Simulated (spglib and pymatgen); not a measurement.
**LuH2 structure problem**

```
CELL_PARAMETERS angstrom
      0.00000     2.49459     2.49459
      2.49459     0.00000     2.49459
      2.49459     2.49459     0.00000
ATOMIC_POSITIONS crystal
  Lu 0.00000 0.00000 0.00000
  H  0.25000 0.25000 0.25000
  H  0.75000 0.75000 0.75000
```

Q: Give it as an XYZ file.

A: 
```xyz
3
Lattice="0.0000 2.4946 2.4946 2.4946 0.0000 2.4946 2.4946 2.4946 0.0000" Properties=species:S:1:pos:R:3 pbc="T T T"
Lu     0.0000     0.0000     0.0000
H      1.2473     1.2473     1.2473
H      3.7419     3.7419     3.7419
```

Structure: Materials Project mp-24288, relaxed with DFT. Analysis: spglib and pymatgen, 0.01 Å.
